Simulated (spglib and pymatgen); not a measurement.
The cell below is in an arbitrary setting: basis, origin, orientation and order of atoms are not standard.

```cif
data_Ga2Ho4Ni4
_chemical_formula_sum 'Ga2 Ho4 Ni4'
_space_group_name_H-M_alt 'P 1'
_space_group_IT_number 1
_cell_length_a 5.26981
_cell_length_b 9.15195
_cell_length_c 5.26981
_cell_angle_alpha 90.265
_cell_angle_beta 46.569
_cell_angle_gamma 100.636
loop_
_space_group_symop_operation_xyz
  'x, y, z'
loop_
_atom_site_label
_atom_site_type_symbol
_atom_site_fract_x
_atom_site_fract_y
_atom_site_fract_z
_atom_site_occupancy
Ga1 Ga 0.77041 0.65337 0.52071 1
Ga2 Ga 0.77041 0.15337 0.02071 1
Ho1 Ho 0.56856 0.30244 0.66979 1
Ho2 Ho 0.97226 0.50429 0.87164 1
Ho3 Ho 0.56856 0.80244 0.16979 1
Ho4 Ho 0.97226 0.00429 0.37164 1
Ni1 Ni 0.27041 0.01977 0.65431 1
Ni2 Ni 0.27041 0.51977 0.15431 1
Ni3 Ni 0.27041 0.28696 0.38712 1
Ni4 Ni 0.27041 0.78696 0.88712 1
```

What is the symmetry of this crystal? Give space group, standard cell and sites.

Orthorhombic, point group mmm, Pearson symbol oI10; the primitive cell holds 5 atoms. Sites, in one of the equivalent choices of origin:

Space group Immm (No. 71); a = 4.166 Å, b = 5.291 Å, c = 8.108 Å, α = β = γ = 90.00°

```tsv
atom	site	symmetry	x	y	z
Ho	4j	mm2	0.0000	0.5000	0.2018
Ga	2a	mmm	0.0000	0.0000	0.0000
Ni	4h	m2m	0.0000	0.2328	0.5000
```

Structure: Materials Project mp-1207237, relaxed with DFT. Analysis: spglib and pymatgen, 0.01 Å.
